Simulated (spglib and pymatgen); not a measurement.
**Er3(CuSn)4 structure problem**

```cif
data_Cu8Er6Sn8
_chemical_formula_sum 'Er6 Cu8 Sn8'
_space_group_name_H-M_alt 'C2/m'
_space_group_IT_number 12
_space_group_name_Hall '-C 2y'
_cell_length_a 16.02005
_cell_length_b 4.40259
_cell_length_c 6.89760
_cell_angle_alpha 90.000
_cell_angle_beta 114.680
_cell_angle_gamma 90.000
loop_
_atom_site_label
_atom_site_type_symbol
_atom_site_symmetry_multiplicity
_atom_site_Wyckoff_symbol
_atom_site_fract_x
_atom_site_fract_y
_atom_site_fract_z
_atom_site_occupancy
Er1 Er 2 a 0.00000 0.00000 0.00000 1
Er2 Er 4 i 0.13077 0.00000 0.64454 1
Cu1 Cu 4 i 0.34197 0.00000 0.02151 1
Cu2 Cu 4 i 0.31618 0.00000 0.62287 1
Sn1 Sn 4 i 0.21752 0.00000 0.19940 1
Sn2 Sn 4 i 0.01027 0.50000 0.30734 1
```

Which lines does a powder of this crystal give with Cu Kα1 radiation (λ = 1.54056 Å)?

Simulated powder pattern, Cu Kα1, λ = 1.54056 Å (kinematic, ideal powder, no thermal factors, no anomalous dispersion; the 30 strongest lines at most, above 1 %, up to 2θ = 90°):

```csv
2θ (°),I/Imax (%),hkl
25.81,20,(-2 0 2)
27.33,12,(310)
33.20,16,(401)
33.48,94,(-1 1 2)
33.55,43,(-6 0 1)
33.62,96,(-3 1 2)
34.35,100,(311)
34.63,99,(-5 1 1)
37.02,27,(600)
37.76,18,(112)
40.97,82,(020)
43.27,23,(003)
43.78,23,(-6 0 3)
45.33,12,(601)
45.38,25,(312)
45.92,11,(-7 1 2)
46.38,12,(-5 1 3)
53.07,15,(-4 0 4)
53.95,22,(-6 2 1)
56.39,15,(620)
60.98,11,(910)+(-7 1 4)
61.10,16,(023)
61.50,16,(-6 2 3)
67.71,16,(-11 1 2)
69.15,13,(-4 2 4)
69.86,11,(-1 3 2)
69.94,11,(-3 3 2)
70.38,12,(331)
70.54,12,(-5 3 1)
77.37,18,(-9 1 5)
```

Structure: Materials Project mp-1103053, relaxed with DFT. Worked out with spglib and pymatgen to 0.01 Å.
